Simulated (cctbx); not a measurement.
# Interatomic vectors of Ce3VSb4Ir6

Space group Pmmn (no. 59, origin choice 1), a = 4.3660 Å, b = 13.1230 Å, c = 9.8030 Å, α = 90.00°, β = 90.00°, γ = 90.00°, content Ir12 Ce6 Sb8 V2.

The data are simulated with cctbx, not measured: Mo Kα, λ = 0.71073 Å, to d = 0.6 Å, 80 % of the full sphere, strongest reflection 40000 counts, noise from counting, a 6 % proportional error and a noise floor of 15 counts (s.d.); no absorption.

Patterson synthesis from sharpened amplitudes, origin scaled to 1000:

```text
Patterson group P m m m
      u       v       w   height  length (A)
  0.000   0.000   0.000   1000.0     0.00
  0.500   0.500   0.500    411.6     8.48
  0.000   0.334   0.000    349.9     4.39
  0.000   0.170   0.241    270.2     3.25
  0.500   0.161   0.000    268.9     3.04
  0.500   0.500   0.025    238.6     6.92
  0.000   0.500   0.239    232.1     6.97
  0.500   0.330   0.248    217.7     5.43
  0.000   0.348   0.500    217.6     6.70
  0.500   0.157   0.500    202.9     5.75
  0.500   0.000   0.251    193.8     3.29
  0.000   0.000   0.372    192.7     3.65
  0.000   0.177   0.134    181.1     2.66
  0.000   0.168   0.392    170.8     4.43
```

**Question.** Which atom pairs make the peaks, and where is the heaviest atom?

A peak at u stands for all pairs with xi − xj = u, with weight Σ ZiZj against Σ Z² = 113198 at the origin. Peak heights follow these weights only roughly, since form factors, motion and series ripples differ, all vectors within 0.55 Å of a peak are counted as merged into it though the farther ones add only part of their weight, and F(000) is left out, which lowers the whole map:

| u | v | w | shortest length (Å) | height | 1000 ΣZiZj/ΣZ² | pairs in the cell |
| --- | --- | --- | --- | --- | --- | --- |
| 0.500 | 0.500 | 0.500 | 8.48 | 412 | 943 | 16 × Ir–Sb, 4 × Ir–Ir, 6 × Ce–Ce |
| 0.000 | 0.334 | 0.000 | 4.38 | 350 | 685 | 8 × Ir–Ir, 6 × Ce–Ce, 2 × Sb–Sb, 4 × Sb–V |
| 0.000 | 0.170 | 0.241 | 3.25 | 270 | 368 | 8 × Ir–Ce, 2 × Ce–Sb |
| 0.500 | 0.161 | 0.000 | 3.04 | 269 | 453 | 6 × Ir–Ir, 4 × Ir–Sb |
| 0.500 | 0.500 | 0.025 | 6.92 | 239 | 436 | 7 × Ir–Ir, 2 × Sb–Sb, 2 × Ce–V |
| 0.000 | 0.500 | 0.239 | 6.97 | 232 | 347 | 8 × Ir–Ce, 2 × Ir–V |
| 0.500 | 0.330 | 0.248 | 5.42 | 218 | 368 | 8 × Ir–Ce, 2 × Ce–Sb |
| 0.000 | 0.348 | 0.500 | 6.70 | 218 | 348 | 4 × Ir–Ir, 4 × Ir–Sb |
| 0.500 | 0.157 | 0.500 | 5.75 | 203 | 527 | 4 × Ir–Ir, 6 × Ce–Ce, 4 × Ir–Sb |
| 0.500 | 0.000 | 0.251 | 3.29 | 194 | 316 | 8 × Ir–Ce |

The table stops at ten peaks or at a height of 45, below which ripples compete. In the model behind the data Ir, the heaviest element, has 4 independent sites: (0, 1/2, 0.4826), (1/2, 0.1841, 0.3933), (0, 1/2, 0.0155) and (1/2, 0.3404, 0.0092), up to an allowed shift of origin; the Ir–Ir vectors are differences of these positions and their symmetry mates. The whole model:

| atom | mult. | x | y | z | Ueq (Å²) |
| --- | --- | --- | --- | --- | --- |
| Ir1 | 2 | 0 | 1/2 | 0.4826 | 0.0064 |
| Ir2 | 4 | 1/2 | 0.1841 | 0.3933 | 0.0074 |
| Ir3 | 2 | 0 | 1/2 | 0.0155 | 0.0025 |
| Ir4 | 4 | 1/2 | 0.3404 | 0.0092 | 0.0075 |
| Ce1 | 4 | 1/2 | 0.1741 | 0.7571 | 0.0062 |
| Ce2 | 2 | 1/2 | 1/2 | 0.7618 | 0.0058 |
| Sb1 | 4 | 1/2 | 0.1663 | 0.1406 | 0.0104 |
| Sb2 | 4 | 1/2 | 0.3736 | 0.4770 | 0.0066 |
| V1 | 2 | 1/2 | 1/2 | 0.1712 | 0.0111 |

This is a model crystal, built by substitution and not relaxed, with assumed displacement parameters.

Run time: 0.24 s on 1 thread of Arm Neoverse V2, shared host (cctbx, Patterson map, Ce3VSb4Ir6).

[Logs are printed without paths, hosts, clocks, repeated set-up lines and the standing remarks that a program may print on its own settings, such as how far it seeks lower states.]
